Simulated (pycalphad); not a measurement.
## Effect of Ti content in Al-Ti

All values are pycalphad results on the COST 507 light-alloy database (1999) (1 atm), not direct measurements. The database dates from 1999; later assessments differ in places, in temperatures and in the compounds included. Phase fractions are per mole of atoms.

Task: One of these alloys has its liquidus at 993 °C, its solidus at 665 °C, and holds fcc 0.96, AL3M_D022 0.04 at 577 °C. Which?
(A) Al-1.778Ti (wt.%)
(B) Al-13.55Ti (wt.%)
(C) Al-2.665Ti (wt.%)
(D) Al-3.546Ti (wt.%)
(E) Al-10.32Ti (wt.%)

Result: C, Al-2.665Ti (wt.%). The others: Al-1.778Ti (wt.%), liquidus 939, solidus 665; Al-3.546Ti (wt.%), liquidus 1033, solidus 665; Al-10.32Ti (wt.%), liquidus 1192, solidus 665; Al-13.55Ti (wt.%), liquidus 1233, solidus 665

Database names, with the compositions (at.%) that they take in these runs: AL3M_D022: Al 75 Ti 25.
